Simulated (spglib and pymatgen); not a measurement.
## LiCdCoF6 in P-31c

Space group P-31c (No. 163); a = b = 5.1003 Å, c = 9.6371 Å, α = β = 90.00°, γ = 120.00°

| atom | site | symmetry | x | y | z |
|---|---|---|---|---|---|
| Li | 2c | 3.2 | 0.3333 | 0.6667 | 0.2500 |
| Cd | 2b | -3.. | 0.0000 | 0.0000 | 0.0000 |
| Co | 2d | 3.2 | 0.6667 | 0.3333 | 0.2500 |
| F | 12i | 1 | 0.3718 | 0.0239 | 0.1403 |

### Question
What layers does a cut along (001) meet, and what is the surface unit cell?

### Answer
Surface mesh 5.100 Å × 5.100 Å, angle 120.0°, area 22.53 Å². The stacking repeats (up to a lateral shift) every 9.637 Å. Layers (atoms within 0.1 Å grouped), per mesh:

```tsv
layer	height (Å)	atoms	formal charge	gap to next (Å)
1	0.00	F3	-3	1.06
2	1.06	Co Li	+4	1.06
3	2.11	F3	-3	1.35
4	3.47	Cd	+2	1.35
5	4.82	F3	-3	1.06
6	5.88	Co Li	+4	1.06
7	6.93	F3	-3	1.35
8	8.29	Cd	+2	1.35
```

With formal charges Li +1, Cd +2, Co +3, F -1: every repeat unit of whole layers carries a dipole, Tasker type III (polar); the ideal cut needs charge compensation.

The structure is the DFT-relaxed one (GGA, GGA+U or r2SCAN) of Materials Project entry mp-558057. (spglib and pymatgen; tolerance 0.01 Å.)
